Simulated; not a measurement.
Input file for the program: R-BLYP/def2-TZVPP on C3H7F (SMILES CCCF), a point of a torsion scan.

Input for the program:
```yaml
crystal:
  periodic: [false, false, false]
  atoms:
    - {symbol: C, position_ang: [-1.26552205, -0.23134269, -0.04805551]}
    - {symbol: C, position_ang: [-0.01577004, 0.64203933, -0.02913458]}
    - {symbol: C, position_ang: [1.25766671, -0.18757413, 0.11964642]}
    - {symbol: F, position_ang: [1.19679737, -1.33610314, -0.63244012]}
    - {symbol: H, position_ang: [-1.34655671, -0.80516191, 0.87295224]}
    - {symbol: H, position_ang: [-2.15376521, 0.38649596, -0.15117535]}
    - {symbol: H, position_ang: [-1.22507711, -0.92635588, -0.88213903]}
    - {symbol: H, position_ang: [0.03080787, 1.20666984, -0.96323374]}
    - {symbol: H, position_ang: [-0.05337460, 1.35433068, 0.79570335]}
    - {symbol: H, position_ang: [1.38971551, -0.52059200, 1.15568623]}
    - {symbol: H, position_ang: [2.14508913, 0.36202866, -0.20816648]}
basis:
  gaussian:
    orbitals: def2-TZVPP
hamiltonian:
  xc: {name: BLYP}
scf: {lower_state_search: off}
```

The log:

```
WARN dft: RAYON_NUM_THREADS=2 ignored (pool sized by the plan → 2); use --threads N
Functional definition: BLYP
these checks for a lower state are left out or cut short: stability, starts, cluster_reference, orbital_swaps, neighbouring_geometries, increment
integrals: 0.11 GiB planned
1109 factors; their error is unknown
mean field: 0.97 GiB planned
mean field evaluation 1: about -5929.2672 eV, gradient 7.5e1 eV
mean field evaluation 2: about -5906.3084 eV, gradient 1.2e2 eV
mean field evaluation 4: about -5942.4040 eV, gradient 5.4e0 eV
mean field evaluation 8: about -5942.4598 eV, gradient 2.6e-1 eV
mean field evaluation 16: about -5942.4227 eV, gradient 2.7e-4 eV
mean field -5942.42270255 eV, -218.3800063999 hartree, gradient 4.2e-6 eV, S^2 0.000000; 0 other end points of the search recorded, 0 dependent functions left out
reference -5942.42305696 eV, -218.3800194244 hartree; 17, 17 occupied and 205, 205 virtual orbitals, 1109 factors
Total energy: -5942.42305696 eV, -218.3800194244 hartree
Checks for a lower state left out: stability, starts, cluster_reference, orbital_swaps, neighbouring_geometries, increment
```

The calculation finished and met its thresholds.

Cost: roughly 2.5 core-seconds.
